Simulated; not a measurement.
Input (B3LYP-D3(BJ)/def2-TZVP):

Input for the program:
```yaml
crystal:
  periodic: [false, false, false]
  atoms:
    - {symbol: Si, position_ang: [-0.03132521, 0.01390650, 0.08067250]}
    - {symbol: Br, position_ang: [-0.57752508, 0.55270813, 2.15614387]}
    - {symbol: O, position_ang: [0.73024260, 1.26439257, -0.58643005]}
    - {symbol: O, position_ang: [-1.37917665, -0.32051161, -0.73203599]}
    - {symbol: O, position_ang: [0.93164896, -1.27435065, 0.12493049]}
    - {symbol: H, position_ang: [0.25280053, 2.03792976, -0.86960738]}
    - {symbol: H, position_ang: [-1.85367312, -1.13298717, -0.58611395]}
    - {symbol: H, position_ang: [1.83599488, -1.20435058, 0.41406217]}
basis:
  gaussian:
    orbitals: def2-TZVP
hamiltonian:
  xc: b3lyp
  dispersion: d3bj
relax: {f_tol: 0.002, max_steps: 150}
```

End of the output:

```
mean field: 1.25 GiB planned
mean field evaluation 64: about -84124.0574 eV, gradient 1.1e-4 eV
mean field -84124.05744350 eV, -3091.5020897147 hartree, gradient 2.1e-5 eV, S^2 0.000000; 1 other end points of the search recorded, 0 dependent functions left out
the calculation of the forces begins
reference -84124.05767947 eV, -3091.5020983864 hartree; 38, 38 occupied and 158, 158 virtual orbitals, 1259 factors
Total energy: -84124.39632818 eV, -3091.5145434966 hartree
Atom 0 at    -0.011441    -0.007308     0.001911 Å, force     0.000329     0.000074     0.000370 eV/Å
Atom 1 at    -0.567409     0.543676     2.106822 Å, force    -0.000345     0.000243     0.000610 eV/Å
Atom 2 at     0.710302     1.260010    -0.711859 Å, force     0.000556    -0.000667    -0.000639 eV/Å
Atom 3 at    -1.353467    -0.405473    -0.820870 Å, force     0.000272     0.000441    -0.001047 eV/Å
Atom 4 at     1.007370    -1.271322     0.029837 Å, force    -0.000789    -0.000652    -0.000878 eV/Å
Atom 5 at     0.257970     2.107566    -0.714604 Å, force    -0.000526    -0.001696     0.001000 eV/Å
Atom 6 at    -1.935614    -1.077661    -0.457253 Å, force     0.001850     0.000489     0.000975 eV/Å
Atom 7 at     1.801275    -1.212752     0.567638 Å, force    -0.001348     0.001768    -0.000391 eV/Å
Dipole moment:    -0.026727     0.025041     0.097137 e Å
```
